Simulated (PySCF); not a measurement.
C4H9FO. Atoms are numbered in the order given.

```xyz
15

C     -2.3482     0.2146     0.2959
C     -0.9872     0.4943    -0.3356
C      0.1298    -0.3341     0.2700
F     -0.1182    -1.6849     0.0504
C      1.5058    -0.0225    -0.3139
O      1.8919     1.3109    -0.0749
H     -2.6050    -0.8515     0.2008
H     -3.1422     0.8033    -0.1884
H     -2.3490     0.4668     1.3694
H     -1.0152     0.2832    -1.4188
H     -0.7030     1.5534    -0.2276
H      0.1560    -0.1851     1.3684
H      2.2340    -0.7539     0.0853
H      1.4677    -0.1594    -1.4064
H      2.0846     1.4063     0.8647
```

Geometry: ωB97X-D3(BJ)/def2-SVP. Other conformers were not sampled.

Computed with PBE/pcSseg-1 (PySCF).

GIAO shieldings, no solvent; atoms listed in one row are averaged. δ = σ(ref) − σ: ¹³C against TMS (σ = 182.0 ppm); ¹⁹F against CFCl3 (σ = 133.6 ppm); ¹⁷O against H2O (σ = 334.3 ppm); ¹H against TMS (σ = 31.49 ppm), references at their B3LYP-D3(BJ)/def2-TZVP geometries, non-relativistic.

Problem. Estimate the chemical shifts. (The exact figures need the calculation; the answer reports its results.)

Solution. 
| nucleus | atoms | count | δ (ppm) |
|---|---|---|---|
| ¹³C | C3 | 1 | 103.4 |
| ¹³C | C5 | 1 | 74.0 |
| ¹³C | C2 | 1 | 33.2 |
| ¹³C | C1 | 1 | 14.6 |
| ¹⁹F | F4 | 1 | -245.6 |
| ¹⁷O | O6 | 1 | 34.1 |
| ¹H | H13 | 1 | 4.40 |
| ¹H | H12 | 1 | 4.25 |
| ¹H | H14 | 1 | 3.57 |
| ¹H | H11 | 1 | 2.29 |
| ¹H | H10 | 1 | 1.52 |
| ¹H | H7, H8, H9 | 3 | 1.43 |
| ¹H | H15 | 1 | -0.27 |
